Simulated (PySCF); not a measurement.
Gas-phase reaction: 3 C₂H₂ (acetylene) + 2 CH₃OH ⇌ 2 CH₃CHO (ethanal) + C₄H₆ (butadiene)

Computed with PySCF and rigid-rotor harmonic-oscillator thermochemistry at 1 bar. The comparison is the NASA 1993 polynomial table, which mixes measured and estimated data. † marks an energy on the PBE0/def2-TZVP geometry and frequencies. All species are closed-shell singlets.

PBE0/def2-SVP† gives ΔH°(298 K) = -642.9 kJ.

What does HF/def2-TZVP† give, and where does the table lie?

HF/def2-TZVP†: -506.0 kJ. Table: -505.1 kJ.
